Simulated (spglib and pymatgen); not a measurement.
## Rb2Hg3Se4 in Ibam

Space group Ibam (No. 72); a = 6.537 Å, b = 11.841 Å, c = 14.676 Å, α = 90.00°, β = 90.00°, γ = 90.00°

```json
[
 {"atom": "Rb", "site": "8j", "symmetry": "..m", "x": "0.2727", "y": "0.3802", "z": "0.0000"},
 {"atom": "Hg", "site": "4b", "symmetry": "222", "x": "0.0000", "y": "0.5000", "z": "0.2500"},
 {"atom": "Hg", "site": "8g", "symmetry": ".2.", "x": "0.0000", "y": "0.1608", "z": "0.2500"},
 {"atom": "Se", "site": "16k", "symmetry": "1", "x": "0.2760", "y": "0.1315", "z": "0.1353"}
]
```

Expand the sites to the full conventional cell.

36 atoms, in fractional coordinates:

| atom | x | y | z |
|---|---|---|---|
| Rb | 0.2273 | 0.1198 | 0.5000 |
| Rb | 0.2273 | 0.8802 | 0.0000 |
| Rb | 0.2727 | 0.3802 | 0.0000 |
| Rb | 0.2727 | 0.6198 | 0.5000 |
| Rb | 0.7273 | 0.3802 | 0.5000 |
| Rb | 0.7273 | 0.6198 | 0.0000 |
| Rb | 0.7727 | 0.1198 | 0.0000 |
| Rb | 0.7727 | 0.8802 | 0.5000 |
| Hg | 0.0000 | 0.5000 | 0.2500 |
| Hg | 0.0000 | 0.5000 | 0.7500 |
| Hg | 0.5000 | 0.0000 | 0.2500 |
| Hg | 0.5000 | 0.0000 | 0.7500 |
| Hg | 0.0000 | 0.1608 | 0.2500 |
| Hg | 0.0000 | 0.1608 | 0.7500 |
| Hg | 0.0000 | 0.8392 | 0.2500 |
| Hg | 0.0000 | 0.8392 | 0.7500 |
| Hg | 0.5000 | 0.3392 | 0.2500 |
| Hg | 0.5000 | 0.3392 | 0.7500 |
| Hg | 0.5000 | 0.6608 | 0.2500 |
| Hg | 0.5000 | 0.6608 | 0.7500 |
| Se | 0.2240 | 0.3685 | 0.3647 |
| Se | 0.2240 | 0.3685 | 0.6353 |
| Se | 0.2240 | 0.6315 | 0.1353 |
| Se | 0.2240 | 0.6315 | 0.8647 |
| Se | 0.2760 | 0.1315 | 0.1353 |
| Se | 0.2760 | 0.1315 | 0.8647 |
| Se | 0.2760 | 0.8685 | 0.3647 |
| Se | 0.2760 | 0.8685 | 0.6353 |
| Se | 0.7240 | 0.1315 | 0.3647 |
| Se | 0.7240 | 0.1315 | 0.6353 |
| Se | 0.7240 | 0.8685 | 0.1353 |
| Se | 0.7240 | 0.8685 | 0.8647 |
| Se | 0.7760 | 0.3685 | 0.1353 |
| Se | 0.7760 | 0.3685 | 0.8647 |
| Se | 0.7760 | 0.6315 | 0.3647 |
| Se | 0.7760 | 0.6315 | 0.6353 |

Coordinates from mp-1105496 of the Materials Project (computed, not measured). Analysis: spglib and pymatgen, 0.01 Å.
